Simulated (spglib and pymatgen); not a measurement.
VCo$_{2}$Ni structure problem

A powder of VCo2Ni is trigonal.

Simulated powder pattern, Cu Kα, λ = 1.54184 Å (kinematic, ideal powder, no thermal factors, no anomalous dispersion; the 18 strongest lines at most, above 1 %, up to 2θ = 90°):

```
2θ (°)  I/Imax (%)
------  ----------
21.04          1.6
28.47          1.4
41.92           42
42.84           14
45.01           52
45.14          1.2
46.38          100
48.91           91
55.22          6.5
58.93           12
67.30           11
71.95          2.0
75.93           29
82.17           15
87.79           15
```

Question: What lattice and cell parameters give these lines?

Answer: Centring R, a = b = 5.013 Å, c = 18.125 Å, α = β = 90.00°, γ = 120.00°. Lines: 21.04° (1 0 -1 1), 28.47° (1 0 -1 4), 41.92° (0 2 -2 1), 42.84° (2 0 -2 2), 45.01° (0009), 45.14° (0 1 -1 8), 46.38° (0 2 -2 4), 48.91° (2 0 -2 5), 55.22° (0 2 -2 7), 58.93° (2 0 -2 8), 67.30° (0 2 -2 10), 71.95° (2 0 -2 11), 75.93° (2 2 -4 0), 82.17° (0 2 -2 13), 87.79° (2 0 -2 14). The structure behind the pattern has space group R-3m, hexagonal axes (No. 166); the lines alone need not fix it.

Coordinates from mp-1102168 of the Materials Project (computed, not measured). (spglib and pymatgen; tolerance 0.01 Å.)
